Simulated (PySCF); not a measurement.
Gas-phase reaction: 2 CH3I + 2 C2H3 (vinyl) → I2 + 2 C3H6 (propylene)

Method: PySCF energies plus ideal-gas RRHO corrections (1 bar). † marks an energy on the PBE0/def2-TZVP geometry and frequencies; other levels use their own. Open shells (unrestricted): C2H3 (vinyl) (multiplicity 2); the rest are closed-shell singlets. B3LYP is the form with VWN-RPA correlation. I: scalar-relativistic def2 core potential, no spin-orbit coupling. The harmonic model lacks anharmonicity and excited electronic states, which grow with temperature; levels with a mode under 35 cm⁻¹ are left out. Internal rotation in C3H6 (propylene) is treated as a harmonic vibration of one conformer, which makes the entropy rough.

ΔH° and ΔS° at 298 K: B3LYP/def2-TZVP† -494 kJ, -185 J/K; M06-2X/def2-TZVP† -516 kJ, -185 J/K; PBE0/def2-TZVP -509 kJ, -185 J/K; r2SCAN/def2-TZVP† -482 kJ, -185 J/K.

With the heat capacities included, give log10 K (1 bar) at 600, 1400, 1600, 1800, 2500 K from B3LYP/def2-TZVP†, M06-2X/def2-TZVP†, PBE0/def2-TZVP, r2SCAN/def2-TZVP†.


```csv
T (K),B3LYP/def2-TZVP†,M06-2X/def2-TZVP†,PBE0/def2-TZVP,r2SCAN/def2-TZVP†
600,33.3,35.2,34.6,32.2
1400,8.7,9.5,9.3,8.3
1600,6.4,7.1,6.9,6.0
1800,4.7,5.3,5.1,4.3
2500,0.8,1.3,1.1,0.6
```
